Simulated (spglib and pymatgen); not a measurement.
Given:

```
CELL_PARAMETERS angstrom
      5.23149     0.00000     0.00000
     -2.60607     4.53796     0.00000
     -2.56115    -1.53804     4.69816
ATOMIC_POSITIONS crystal
  Mg 0.42480 0.70280 0.12930
  Mg 0.43350 0.20650 0.63890
  Fe 0.00200 0.48990 0.49490
  W  0.02340 0.00300 0.02600
  O  0.18910 0.90350 0.81880
  O  0.55920 0.63020 0.82470
  O  0.91210 0.26400 0.82380
  O  0.91440 0.09400 0.30530
  O  0.20670 0.80600 0.30170
  O  0.49280 0.38430 0.29870
```

Task: Reduce this cell to its standard setting and name the space group.

Result: Triclinic, point group 1, Pearson symbol aP10; the primitive cell holds 10 atoms. Sites, in one of the equivalent choices of origin:

Space group P1 (No. 1); a = 5.2315 Å, b = 5.2330 Å, c = 5.5676 Å, α = 90.60°, β = 117.39°, γ = 119.87°

| atom | site | symmetry | x | y | z |
|---|---|---|---|---|---|
| Mg | 1a | 1 | 0.4248 | 0.7028 | 0.1293 |
| Mg | 1a | 1 | 0.4335 | 0.2065 | 0.6389 |
| Fe | 1a | 1 | 0.0020 | 0.4899 | 0.4949 |
| W | 1a | 1 | 0.0234 | 0.0030 | 0.0260 |
| O | 1a | 1 | 0.1891 | 0.9035 | 0.8188 |
| O | 1a | 1 | 0.5592 | 0.6302 | 0.8247 |
| O | 1a | 1 | 0.9121 | 0.2640 | 0.8238 |
| O | 1a | 1 | 0.9144 | 0.0940 | 0.3053 |
| O | 1a | 1 | 0.2067 | 0.8060 | 0.3017 |
| O | 1a | 1 | 0.4928 | 0.3843 | 0.2987 |

Structure: Materials Project mp-1047202, relaxed with DFT. By spglib and pymatgen, symprec 0.01 Å.
